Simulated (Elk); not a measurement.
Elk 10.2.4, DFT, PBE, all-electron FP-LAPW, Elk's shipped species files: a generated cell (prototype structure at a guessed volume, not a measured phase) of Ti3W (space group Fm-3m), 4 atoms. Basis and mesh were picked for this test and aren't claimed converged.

```json
{
  "cell": "4.78, 4.78, 4.78 Å; 60, 60, 60°",
  "task": "ground state",
  "xctype": "20",
  "swidth": "0.004 Hartree",
  "k mesh (ngridk)": "6×6×6",
  "maxscl": "100",
  "rgkmax": "7 (default)",
  "empty states an atom (nempty)": "4 (default)",
  "epspot (Hartree)": "1e-06 (default)",
  "epsengy (Hartree)": "0.0001 (default)",
  "k-points after symmetry": "16",
  "largest_matrix_size": "273",
  "valence_states": "48"
}
```

One run each.

All on 4 threads, 1 BLAS thread. Base settings, kept where nothing else is said: mixtype = 3 (default), mixsdb = 5 (default), broydpm = [0.4, 0.15] (default), tefvit = false (default) (beta0, autolinengy not set). The settings tried:
- mixtype = 1, beta0 = 0.05 (default)
- mixtype = 1, beta0 = 0.01
- mixtype = 0, beta0 = 0.3
- tefvit = true
- mixsdb = 12
- mixsdb = 3
- broydpm = [0.2, 0.15]
- the base settings
- broydpm = [0.4, 0.01]
- broydpm = [0.05, 0.15]
- mixtype = 0, beta0 = 0.1
- mixsdb = 2
- mixsdb = 8
- mixsdb = 20
- broydpm = [0.4, 0.5]
- autolinengy = true
- broydpm = [0.7, 0.15]
- mixtype = 1, beta0 = 0.1
- broydpm = [0.1, 0.15]

Q: Name the extremes by self-consistent loops: fewest, most, and any that don't converge.

A: Fewest self-consistent loops, with those close behind: broydpm = [0.4, 0.01] (17); the base settings (19); mixsdb = 8 (19); mixsdb = 12 (19); mixsdb = 20 (19). Most among those that reach the base run's result: mixtype = 1, beta0 = 0.01 (73); mixtype = 1, beta0 = 0.1 (73). No convergence: mixtype = 0, beta0 = 0.1 (without self-consistency in 100 loops); mixtype = 0, beta0 = 0.3 (without self-consistency in 100 loops); tefvit = true (without self-consistency in 100 loops).

```tsv
setting	self-consistent loops	end
broydpm = [0.4, 0.01]	17	converged
the base settings	19	converged
mixsdb = 8	19	converged
mixsdb = 12	19	converged
mixsdb = 20	19	converged
mixsdb = 3	21	converged
broydpm = [0.7, 0.15]	21	converged
autolinengy = true	24	converged
broydpm = [0.1, 0.15]	26	converged
broydpm = [0.05, 0.15]	29	converged
broydpm = [0.2, 0.15]	29	converged
broydpm = [0.4, 0.5]	31	converged
mixsdb = 2	43	converged
mixtype = 1, beta0 = 0.05 (default)	62	converged
mixtype = 1, beta0 = 0.1	73	converged
mixtype = 1, beta0 = 0.01	73	converged
mixtype = 0, beta0 = 0.1	100	not converged
mixtype = 0, beta0 = 0.3	100	not converged
tefvit = true	100	not converged
```

An iteration's cost differs between solvers, so these counts don't give the time.
